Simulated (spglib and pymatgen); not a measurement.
An unreduced description of a crystal follows.

```
TeAsHO5
1.0
   -5.91820     1.21205     0.54877
   -4.83030     1.48495    11.67831
   -5.31543     7.66244    -7.19743
As H O Te
4 4 20 4
Cartesian
 -9.93085   8.75115  -1.11954
 -7.04720   2.44686  10.37797
 -8.12475   5.95446   6.63274
 -5.69298   4.59631   2.33265
-10.15580   8.43619   1.15308
 -7.89981   6.26942   4.36011
 -7.52888   2.90654   8.17087
-11.12949   5.34868   5.08852
 -8.48688   5.72370   4.92670
 -6.91426   4.85362   7.16634
-10.39679   7.08687  -1.30188
 -4.72910   3.07211  -0.45393
 -3.18078   2.48611   1.48625
 -4.25329   1.31947   7.78393
-13.79166   9.54903   3.95890
 -5.95296   2.88985   2.13121
 -9.61596   5.58867   7.38377
 -3.12421   1.45451   5.32686
 -7.25531   6.60750  -1.98109
 -7.11105   2.15501   8.64428
 -8.74671   7.34584  -4.31446
-11.02494   9.16414   3.66926
 -7.87511   3.88042  -0.55013
-10.18215   6.36863   2.10306
-11.54732   6.10021   4.61512
 -5.96999   6.61316  -4.18402
 -5.82591   2.18956   5.54428
 -7.03066   5.54147   1.84393
 -6.13958   5.13910  -2.93826
 -8.89743   5.16569   0.78629
 -4.93064   1.60459   0.79480
 -7.08572   8.08157  -3.22686
```

Task: Determine the space group and list the independent atoms.

Result: Monoclinic, point group 2/m, Pearson symbol mP32; the primitive cell holds 32 atoms. Sites, in one of the equivalent choices of origin:

Space group P2₁/c (No. 14); a = 7.7141 Å, b = 6.0659 Å, c = 10.0983 Å, α = γ = 90.00°, β = 103.50°

```csv
atom,site,symmetry,x,y,z
Te,4e,1,0.3798,0.3776,0.0798
H,4e,1,0.0602,0.6932,0.1944
As,4e,1,0.7849,0.1335,0.0841
O,4e,1,0.4251,0.1197,0.3990
O,4e,1,0.2005,0.1055,0.0023
O,4e,1,0.5915,0.1509,0.1438
O,4e,1,0.1853,0.6435,0.0136
O,4e,1,0.0376,0.6083,0.2714
```

Coordinates from mp-1203323 of the Materials Project (computed, not measured). Analysis: spglib and pymatgen, 0.01 Å.
